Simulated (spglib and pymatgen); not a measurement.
Ba₅In₄Bi₅ in P4nc

```cif
data_Ba10Bi10In8
_chemical_formula_sum 'Ba10 In8 Bi10'
_space_group_name_H-M_alt 'P4nc'
_space_group_IT_number 104
_space_group_name_Hall 'P 4 -2n'
_cell_length_a 10.78858
_cell_length_b 10.78858
_cell_length_c 9.15539
_cell_angle_alpha 90.000
_cell_angle_beta 90.000
_cell_angle_gamma 90.000
loop_
_atom_site_label
_atom_site_type_symbol
_atom_site_symmetry_multiplicity
_atom_site_Wyckoff_symbol
_atom_site_fract_x
_atom_site_fract_y
_atom_site_fract_z
_atom_site_occupancy
Ba1 Ba 2 a 0.00000 0.00000 0.19847 1
Ba2 Ba 8 c 0.39471 0.18999 0.37417 1
In1 In 8 c 0.31556 0.42786 0.03103 1
Bi1 Bi 2 a 0.00000 0.00000 0.81215 1
Bi2 Bi 8 c 0.10973 0.30961 0.19259 1
```

Do the factor-group analysis of the Γ-point phonons.

Point group 4mm, 28 atoms in the primitive cell, 84 modes. Γ = 11A1 + 11A2 + 9B1 + 9B2 + 22E. Acoustic: A1 + E. IR active: 10A1 + 21E. Raman active: 10A1 + 9B1 + 9B2 + 21E. Silent: 11A2. (Labels as in phonopy's character tables, standard setting.)

The structure is the DFT-relaxed one (GGA, GGA+U or r2SCAN) of Materials Project entry mp-31407. Analysis: spglib and pymatgen, 0.01 Å.
